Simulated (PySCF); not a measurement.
Gas-phase reaction: 4 (CH₃)₃Si = 2 Si + Si₂H₆ + 6 C₂H₅

Energies from PySCF, thermal terms from the rigid-rotor harmonic-oscillator model, ideal gas at 1 bar. S°(298 K) at PBE0/def2-TZVP differs from the NASA 1993 table for C₂H₅ (+9 J/mol/K); whether the harmonic model or the table's entry is off was not settled. † marks an energy on the PBE0/def2-TZVP geometry and frequencies; other levels use their own. CCSD(T) freezes the core. 6-31G* has spherical d functions here. Open shells (unrestricted): (CH₃)₃Si (multiplicity 2), Si (multiplicity 3, electronic degeneracy 9), C₂H₅ (multiplicity 2); the rest are closed-shell singlets. Spin-orbit splitting is ignored; it lowers the true energy and changes the entropy of Si. B3LYP is the form with VWN-RPA correlation. (CH₃)₃Si: computed as isolated molecules; such fragments, hydroxides, amides, oligomers or adducts are transient or little studied in the gas. CCSD(T) isn't extrapolated to the basis-set limit. The harmonic model lacks anharmonicity and excited electronic states, which grow with temperature; levels with a mode under 35 cm⁻¹ are left out. Internal rotation in (CH₃)₃Si, Si₂H₆, C₂H₅ is treated as a harmonic vibration of one conformer, which makes the entropy rough.

ΔH° and ΔS° at 298 K: B3LYP/6-31G* 1425 kJ, 790 J/K; BLYP/def2-TZVP† 1431 kJ, 799 J/K; CCSD(T)/def2-SVP† 1409 kJ, 799 J/K.

**Question.** With the heat capacities included, give log10 K (1 bar) at 800, 1200, 1800, 2000, 2500 K from B3LYP/6-31G*, BLYP/def2-TZVP†, CCSD(T)/def2-SVP†.

**Answer.** 
| T (K) | B3LYP/6-31G* | BLYP/def2-TZVP† | CCSD(T)/def2-SVP† |
|---|---|---|---|
| 800 | -52.1 | -52.1 | -50.6 |
| 1200 | -21.5 | -21.4 | -20.4 |
| 1800 | -1.3 | -1.2 | -0.5 |
| 2000 | 2.6 | 2.8 | 3.4 |
| 2500 | 9.7 | 9.9 | 10.3 |
